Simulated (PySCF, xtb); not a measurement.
CH2ClFOSi, SMILES O=C[Si@H](F)Cl.

GFN2-xTB (xtb) at its own geometry gives an orbital gap of 2.54 eV and a dipole moment of 1.11 D.

The structure is a stationary point at B3LYP-D3(BJ)/def2-SVP. The structure was generated by enumeration; whether it is a known compound was not checked. Other conformers were not sampled.

Task: What does HF/def2-TZVP in PySCF give? (The exact figures need the calculation; the answer reports its results.)

Result: gap 13.27 eV (levels -11.46 and 1.81 eV), dipole 0.89 D.
